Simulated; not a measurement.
Ge, cell Ge64, brought to this temperature after a much hotter stage [in the run: it was liquid; mean temperature 1222 K (target 1210 K); density 5.07 g/cm³; one k-point, which a denser mesh shifts by 0.2 GPa in pressure and 0.10 eV/Å in forces]. 

Sketch as numbers the mass-weighted velocity spectrum (vibrational or phonon density of states, unit area over THz) that PBE gives.


```csv
f (THz),total
0.2,0.34
0.8,0.23
1.3,0.17
1.9,0.17
2.4,0.16
3.0,0.16
3.6,0.15
4.1,0.13
4.7,0.099
5.2,0.073
5.8,0.048
6.3,0.030
6.9,0.021
7.5,0.015
8.0,0.011
8.6,0.007
9.1,0.005
9.7,0.004
10.2,0.003
10.8,0.002
```
Each row is the mean over a bin 0.6 THz wide; the run resolves 0.5 THz.
